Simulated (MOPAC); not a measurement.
Input for MOPAC: AM1 on CH6NOP (a complex).

```
AM1 1SCF PRECISE CHARGE=0 THREADS=1
CH6NOP

P      0.16397396 1     0.56537248 1    -0.26263682 1
H      1.43979831 1     0.92575185 1    -0.75946800 1
H      0.14944184 1    -0.69933217 1    -0.89887504 1
H     -0.54722378 1     1.21843160 1    -1.29842218 1
N     -0.51249895 1     0.68986871 1     3.37457504 1
C      0.25854681 1    -0.17148237 1     4.07743827 1
O      0.22185178 1    -0.32639910 1     5.27839220 1
H     -1.18208860 1     1.26085317 1     3.86451951 1
H     -0.42783664 1     0.76359121 1     2.37227586 1
H      0.94926959 1    -0.73903941 1     3.42613958 1
```

Program output:

```
*******************************************************************************
 **                                                                           **
 **                              MOPAC v23.2.5                                **
 **                                                                           **
 *******************************************************************************
 ** MOPAC's Digital Object Identifier: https://doi.org/10.5281/zenodo.6511958 **
 **                                                                           **
 ** Please cite the open-source release paper for use of this MOPAC version:  **
 ** J. E. Moussa and J. J. P. Stewart (2026)                                  **
 ** MOPAC: An open-source semiempirical molecular orbital program             **
 ** J. Open Source Softw., 11(119), 8025, https://doi.org/10.21105/joss.08025 **
 *******************************************************************************

                              AM1 CALCULATION RESULTS

 *******************************************************************************
 *  AM1        - The AM1 Hamiltonian to be used
 *
 *
 *
 *                 CHARGE ON SYSTEM = 0
 *
 *
 *
 *  PRECISE    - TIGHTER CRITERIA TO BE USED
 *  1SCF       - DO 1 SCF AND THEN STOP
 *  THREADS=1  - MULTI-THREADING NOT USED
 *  T=         - A TIME OF 172800.0 SECONDS REQUESTED
 *  DUMP=N     - RESTART FILE WRITTEN EVERY 7200.0 SECONDS REQUESTED
 *******************************************************************************
AM1 1SCF PRECISE CHARGE=0 THREADS=1
 CH6NOP

   ATOM   CHEMICAL          X               Y               Z
  NUMBER   SYMBOL      (ANGSTROMS)     (ANGSTROMS)     (ANGSTROMS)

     1       P          0.16397396  *   0.56537248  *  -0.26263682  *
     2       H          1.43979831  *   0.92575185  *  -0.75946800  *
     3       H          0.14944184  *  -0.69933217  *  -0.89887504  *
     4       H         -0.54722378  *   1.21843160  *  -1.29842218  *
     5       N         -0.51249895  *   0.68986871  *   3.37457504  *
     6       C          0.25854681  *  -0.17148237  *   4.07743827  *
     7       O          0.22185178  *  -0.32639910  *   5.27839220  *
     8       H         -1.18208860  *   1.26085317  *   3.86451951  *
     9       H         -0.42783664  *   0.76359121  *   2.37227586  *
    10       H          0.94926959  *  -0.73903941  *   3.42613958  *



          CARTESIAN COORDINATES

    NO.       ATOM           X           Y           Z

     1         P          0.1640      0.5654     -0.2626
     2         H          1.4398      0.9258     -0.7595
     3         H          0.1494     -0.6993     -0.8989
     4         H         -0.5472      1.2184     -1.2984
     5         N         -0.5125      0.6899      3.3746
     6         C          0.2585     -0.1715      4.0774
     7         O          0.2219     -0.3264      5.2784
     8         H         -1.1821      1.2609      3.8645
     9         H         -0.4278      0.7636      2.3723
    10         H          0.9493     -0.7390      3.4261

  H: (AM1): M.J.S. DEWAR ET AL, J. AM. CHEM. SOC. 107 3902-3909 (1985)
  C: (AM1): M.J.S. DEWAR ET AL, J. AM. CHEM. SOC. 107 3902-3909 (1985)
  N: (AM1): M.J.S. DEWAR ET AL, J. AM. CHEM. SOC. 107 3902-3909 (1985)
  O: (AM1): M.J.S. DEWAR ET AL, J. AM. CHEM. SOC. 107 3902-3909 (1985)
  P: (AM1): M.J.S.DEWAR, JIE, C, THEOCHEM, 187, 1 (1989)

           Empirical Formula: C H6 N O P  =    10 atoms



      MOLECULAR POINT GROUP   :   C1


      RHF CALCULATION, NO. OF DOUBLY OCCUPIED LEVELS = 13


 -------------------------------------------------------------------------------
 AM1 1SCF PRECISE CHARGE=0 THREADS=1
 CH6NOP



     1SCF WAS SPECIFIED, SO BFGS WAS NOT USED
     SCF FIELD WAS ACHIEVED


                              AM1 CALCULATION
                                                       MOPAC v23.2.5 Linux




          FINAL HEAT OF FORMATION =        -31.63480 KCAL/MOL =    -132.36002 KJ/MOL


          COSMO AREA              =        126.75 SQUARE ANGSTROMS
          COSMO VOLUME            =        103.69 CUBIC ANGSTROMS

          IONIZATION POTENTIAL    =         10.309245 EV
          HOMO LUMO ENERGIES (EV) =        -10.309  0.761
          NO. OF FILLED LEVELS    =         13
          MOLECULAR WEIGHT        =         79.0383         POINT GROUP:  C1

          MOLECULAR DIMENSIONS (Angstroms)

            Atom       Atom       Distance
            O     7    H     4     6.79945
            H     8    H     3     3.49476
            H     2    H     3     1.95230


          SCF CALCULATIONS        =          1





   ATOM   CHEMICAL          X               Y               Z
  NUMBER   SYMBOL      (ANGSTROMS)     (ANGSTROMS)     (ANGSTROMS)

     1       P          0.16397396  *   0.56537248  *  -0.26263682  *
     2       H          1.43979831  *   0.92575185  *  -0.75946800  *
     3       H          0.14944184  *  -0.69933217  *  -0.89887504  *
     4       H         -0.54722378  *   1.21843160  *  -1.29842218  *
     5       N         -0.51249895  *   0.68986871  *   3.37457504  *
     6       C          0.25854681  *  -0.17148237  *   4.07743827  *
     7       O          0.22185178  *  -0.32639910  *   5.27839220  *
     8       H         -1.18208860  *   1.26085317  *   3.86451951  *
     9       H         -0.42783664  *   0.76359121  *   2.37227586  *
    10       H          0.94926959  *  -0.73903941  *   3.42613958  *

                             CARTESIAN COORDINATES

   1    P        0.163973960     0.565372480    -0.262636820
   2    H        1.439798310     0.925751850    -0.759468000
   3    H        0.149441840    -0.699332170    -0.898875040
   4    H       -0.547223780     1.218431600    -1.298422180
   5    N       -0.512498950     0.689868710     3.374575040
   6    C        0.258546810    -0.171482370     4.077438270
   7    O        0.221851780    -0.326399100     5.278392200
   8    H       -1.182088600     1.260853170     3.864519510
   9    H       -0.427836640     0.763591210     2.372275860
  10    H        0.949269590    -0.739039410     3.426139580


           Empirical Formula: C H6 N O P  =    10 atoms



      MOLECULAR POINT GROUP   :   C1


                  EIGENVALUES
 -39.12822 -33.98680 -22.93273 -21.50378 -18.46160 -16.94787 -14.79984 -14.46280
 -13.17969 -13.17895 -11.11612 -10.56138 -10.30925   0.76096   1.28391   1.28815
   2.11183   2.89053   4.16903   5.72318   6.51937   7.50157


              NET ATOMIC CHARGES AND DIPOLE CONTRIBUTIONS

  ATOM NO.   TYPE          CHARGE      No. of ELECS.   s-Pop       p-Pop
    1          P          -0.151173        5.1512     1.80880     3.34238
    2          H           0.050944        0.9491     0.94906
    3          H           0.050611        0.9494     0.94939
    4          H           0.051574        0.9484     0.94843
    5          N          -0.456618        5.4566     1.46568     3.99094
    6          C           0.270650        3.7293     1.22263     2.50672
    7          O          -0.370350        6.3704     1.90772     4.46263
    8          H           0.216670        0.7833     0.78333
    9          H           0.244427        0.7556     0.75557
   10          H           0.093264        0.9067     0.90674
 DIPOLE           X         Y         Z       TOTAL
 POINT-CHG.    -0.108     0.670    -3.684     3.746
 HYBRID         0.265     0.072    -2.452     2.467
 SUM            0.157     0.742    -6.136     6.182


          ATOMIC ORBITAL ELECTRON POPULATIONS

     Atom    s        px        py        pz
    1  P   1.80880   1.06766   1.05951   1.21521
    2  H   0.94906
    3  H   0.94939
    4  H   0.94843
    5  N   1.46568   1.42590   1.44259   1.12244
    6  C   1.22263   0.81656   0.79934   0.89082
    7  O   1.90772   1.67777   1.64785   1.13701
    8  H   0.78333
    9  H   0.75557
   10  H   0.90674

 **********************
 *                    *
 * JOB ENDED NORMALLY *
 *                    *
 **********************




 == MOPAC DONE ==
```

The run finished.

Cost: roughly 0.04 core-seconds.
